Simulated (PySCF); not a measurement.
Gas-phase reaction: C₂H₂ (acetylene) + C₂H₆ → 2 C₂H₄

Computed with PySCF (xtb for GFN2) and rigid-rotor harmonic-oscillator thermochemistry at 1 bar. Table values come from the NASA 1993 polynomials. † marks an energy on the PBE0/def2-TZVP geometry and frequencies; other levels use their own. MP2 and CCSD(T) freeze the core. All species are closed-shell singlets. B3LYP is the form with VWN-RPA correlation. MP2 isn't extrapolated to the basis-set limit; its ΔH°(298 K) is -23.6 kJ in def2-SVP and -25.6 kJ in def2-TZVPP. CCSD(T) isn't extrapolated to the basis-set limit; its ΔH°(298 K) is -41.4 kJ in def2-SVP and -40.4 kJ in def2-TZVPP. The harmonic model lacks anharmonicity and excited electronic states, which grow with temperature; levels with a mode under 35 cm⁻¹ are left out. Internal rotation in C₂H₆ is treated as a harmonic vibration of one conformer, which makes the entropy rough.

```
level                ΔH°(298 K), kJ  minus table  ΔG°(800 K), kJ
-------------------  --------------  -----------  --------------
table                         -39.4            -           -43.6
B3LYP/def2-TZVP†              -49.3         -9.9           -54.9
CCSD(T)/def2-TZVPP†           -40.4         -1.0           -45.9
GFN2-xTB                       -1.6         37.8            -6.4
HF/def2-TZVP†                 -48.8         -9.4           -54.4
MP2/def2-SVP†                 -23.6         15.8           -29.2
MP2/def2-TZVPP†               -25.6         13.8           -31.2
PBE0/def2-TZVP                -46.8         -7.4           -52.3
```
